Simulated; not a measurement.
# V2CCl2 MXene monolayer in a perpendicular field, part 2 of 2

What dipole does a perpendicular field induce in the V2CCl2 MXene monolayer? A positive field points along +c.

Plane-wave DFT, PBE+U-D3(BJ), built-in PAW.

So far. Step 9 (Response, atoms held): The induced dipole is that of a conductor 6.64 Å thick. Step 10 (Relaxing in the field, field 0.1 V/Å): The dipole is 0.0357 e·Å.

## 11. Relaxing in the field, field -0.1 V/Å

The opposite sign, again from the field-free geometry; the difference of the two cancels what relaxes without a field.

Contents of input.yaml:

```yaml
crystal:
  lattice:
    - [3.3093052651, 0.0, 0.0]
    - [-1.6546526325, 2.8659424284, 0.0]
    - [0.0, 0.0, 23.2970449796]
  atoms:
    - { symbol: Cl, position: [0.3333333333, 0.6666666667, 0.3863150888], spin: -0.03 }
    - { symbol: V, position: [0.6666666667, 0.3333333333, 0.4552999283], spin: 1.78 }
    - { symbol: C, position: [0.0, 0.0, 0.5], spin: -0.39 }
    - { symbol: V, position: [0.3333333333, 0.6666666667, 0.5447000717], spin: 1.78 }
    - { symbol: Cl, position: [0.6666666667, 0.3333333333, 0.6136849112], spin: -0.03 }
magnetization:
  spin_polarized: true
kpoints:
  mp_grid: { grid: [12, 12, 1] }
hamiltonian:
  xc: pbe
  dispersion: d3bj
  hubbard: { sites: [{ species: V, l: d, u_eff: 3.0 }] }
scf:
  occupations: { method: fermi_dirac, width: 0.02585 }
  convergence: { dr2_threshold: 1.0e-10 }
efield:
  axis: 3
  dipole_correction: true
  ramp_position: 0.97
  ramp_width: 0.06
  amplitude: -0.1
relax:
  f_tol: 0.001
  max_steps: 60
output:
  write_potential: true
  write_density: true
  volumetric_format: npy
```

Started as:

```console
dft run input.yaml --threads 4 --pin off --max-ram 6144MiB --backend cpu --events-out ev --progress --plain --runs-dir out
```

The job ended after 3.9 min (4 threads of Arm Neoverse N1, shared host; peak memory 1.5 GiB; 15 min of CPU time).

No atom moved by 0.005 Å in the relaxation.

Numbers from this step:

```yaml
site_moments: -0.02962, 1.778, -0.3920, 1.778, -0.02883 μB
dipole_along_the_normal: -0.03575 e·Å
```

The relaxation took 8 steps and lowered the energy by 5.0e-5 eV; the largest force on the free atoms ends at 7.0e-6 eV/Å.

The dipole is -0.0357 e·Å.

## 12. Response, atoms relaxed

This step: plane-wave DFT, PBE+U-D3(BJ), built-in PAW; response to a field along the normal, atoms relaxed.

The same analysis on the two relaxed runs holds the ionic part too; their mesh is coarser, so small differences from the held value can come from that.

Numbers from this step:

- equivalent conductor thickness p/(ε₀AE): 6.820 Å
- distance between the outer atoms: 5.296 Å

The dipole of the cell by applied field:

```
applied field (V/Å)  dipole of the cell (e·Å)
            -0.1000                   -0.0357
             0.1000                    0.0357
```

The total moment stays at 4 μB for applied field from -0.1 to 0.1 V/Å.

Local field over the applied field, running mean. From the potentials at -0.1 and 0.1 V/Å; running mean over 2.5 Å. The local field over applied field by z:

```
z (Å)  local field over applied field
  4.5                           1.000
  5.0                           0.999
  5.5                           0.995
  6.0                           0.982
  6.5                           0.941
  7.0                           0.813
  7.5                           0.693
  8.0                           0.615
  8.5                           0.496
  9.0                           0.276
  9.5                           0.164
 10.0                         0.00112
 10.5                          0.0286
 11.0                         -0.0107
 11.5                         -0.0166
 12.0                         -0.0365
 12.5                          0.0382
 13.0                         -0.0110
 13.5                          0.0764
 14.0                           0.191
 14.5                           0.368
 15.0                           0.553
 15.5                           0.648
 16.0                           0.728
 16.5                           0.880
 17.0                           0.964
 17.5                           0.989
 18.0                           0.997
 18.5                           0.999
 19.0                           1.000
```

Electrons, planar mean, per unit field. Table of induced electron density by z:

z (Å), induced electron density (e/Å³ per V/Å) and a bar from the least value:
```
      4.5     0.0000 ##############
      5.0     0.0000 ##############
      5.5     0.0000 ##############
      6.0     0.0001 ##############
      6.5     0.0002 ##############
      7.0     0.0008 ##############
      7.5     0.0025 ###############
      8.0     0.0071 #################
      8.5     0.0090 ##################
      9.0     0.0014 ##############
      9.5    -0.0092 ##########
     10.0    -0.0252 ###
     10.5    -0.0170 ######
     11.0     0.0347 ##############################
     11.5     0.0045 ################
     12.0    -0.0155 #######
     12.5    -0.0308 
     13.0     0.0358 ##############################
     13.5     0.0158 #####################
     14.0     0.0034 ###############
     14.5    -0.0028 #############
     15.0    -0.0106 #########
     15.5    -0.0048 ############
     16.0    -0.0016 #############
     16.5    -0.0005 ##############
     17.0    -0.0001 ##############
     17.5     0.0000 ##############
     18.0     0.0000 ##############
     18.5     0.0000 ##############
```

The induced dipole is that of a conductor 6.82 Å thick.

## 13. A changed input

This step: plane-wave DFT, PBE+U-D3(BJ), built-in PAW.

A run with a changed input: it repeats the earlier run at 0.03 V/Å with efield.amplitude from 0.03 to -0.3 and efield.dipole_correction from true to false.

Changes to input.yaml since step 11:

```diff
@@ -14,3 +14,6 @@
 kpoints:
-  mp_grid: { grid: [12, 12, 1] }
+  mp_grid: { grid: [18, 18, 1] }
+  band_path:
+    path: [[0, 0, 0], [0.5, 0, 0], [0.33333333, 0.33333333, 0], [0, 0, 0]]
+    npoints: 16
 hamiltonian:
@@ -24,9 +27,6 @@
   axis: 3
-  dipole_correction: true
+  dipole_correction: false
   ramp_position: 0.97
   ramp_width: 0.06
-  amplitude: -0.1
-relax:
-  f_tol: 0.001
-  max_steps: 60
+  amplitude: -0.3
 output:
```

It took 5.2 min on 4 threads; peak memory 2.6 GiB.

| quantity | this run | earlier run | difference |
| --- | --- | --- | --- |
| dipole along the normal (e·Å) | -0.1460 | 0.01044 | -0.16 |
| total moment (μB) | 4.000 | 4.000 | -3.6e-15 |

The applied field differs, and the slope found earlier predicts a dipole of -0.104 e·Å; this run gives -0.146 e·Å, 0.042 e·Å less.

With the dipole correction off, the periodic images add a field of their own to the typed one.

These numbers are not those of the isolated slab.

## 14. Varying the input: efield.amplitude = -0.1

Another changed input: it repeats the earlier run at 0.03 V/Å with efield.amplitude from 0.03 to -0.1.

Changes to input.yaml since step 13:

```diff
@@ -27,6 +27,6 @@
   axis: 3
-  dipole_correction: false
+  dipole_correction: true
   ramp_position: 0.97
   ramp_width: 0.06
-  amplitude: -0.3
+  amplitude: -0.1
 output:
```

It took 5.7 min on 4 threads; peak memory 2.6 GiB.

Numbers from this step:

* energy at zero smearing: -8234.7194 eV
* site moments: -0.02990, 1.775, -0.3925, 1.781, -0.02863 μB
* dipole along the normal: -0.03479 e·Å

Deep bands are left out, so band numbers here count from the lowest band kept and differ from the log's. The electronic bands at the labelled points (eV, zero at the Fermi level; # counts the bands kept):

```csv
point,up #11,up #12,up #13,up #14,down #8,down #9,down #10,down #11
Γ,-1.75,-1.75,0.45,0.45,-1.55,-1.55,1.77,1.77
halfway,-1.21,-1.13,0.21,0.37,-2.07,-1.86,1.32,2.48
M,-0.80,-0.77,-0.53,-0.17,-2.27,-2.08,0.80,3.03
halfway,-1.07,-0.89,-0.41,-0.09,-2.73,-1.99,1.44,3.01
K,-1.53,-1.05,-0.14,-0.13,-3.14,-1.92,2.41,2.64
halfway,-1.62,-0.93,0.03,0.32,-2.35,-1.89,1.66,2.09
Γ,-1.75,-1.75,0.45,0.45,-1.55,-1.55,1.77,1.77
```

```csv
quantity,this run,earlier run,difference
dipole along the normal (e·Å),-0.03479,0.01044,-0.045
total moment (μB),4.000,4.000,-1.1e-14
```

The applied field differs, and the slope found earlier predicts a dipole of -0.0348 e·Å; this run gives -0.0348 e·Å, in line with it.

## 15. Results

| Property | Result |
| --- | --- |
| gap without field | none |
| work function, upper face | 5.27 eV |
| equivalent conductor thickness, atoms held | 6.64 Å |
| equivalent conductor thickness, atoms relaxed | 6.82 Å |

**Reading.** The induced dipole equals that of a perfect conductor 6.64 Å thick, while the outer atoms lie 5.30 Å apart. Letting the atoms follow the field adds 0.18 Å to the equivalent conductor thickness: the ionic part of the response. There is no gap over 0.03 eV, with or without the field. The magnetic order is the one reached from the typed start; other orders were not compared. The MXene's terminations sit over the metal atoms of its far layer; the site over carbon or nitrogen, which some compounds prefer, was not run.

[Logs are printed without paths, hosts, clocks, repeated set-up lines and the standing remarks that a program may print on its own settings, such as how far it seeks lower states.]

[Hosts, paths, dates, database ids (printed as entryN), source tags and the programs' standing remarks are cut or masked in the printed files.]

[Maps of the electrostatic potential energy from the program leave out the sawtooth potential of an applied field or a dipole correction, so their vacuum need not be flat; planar profiles and work functions include it.]
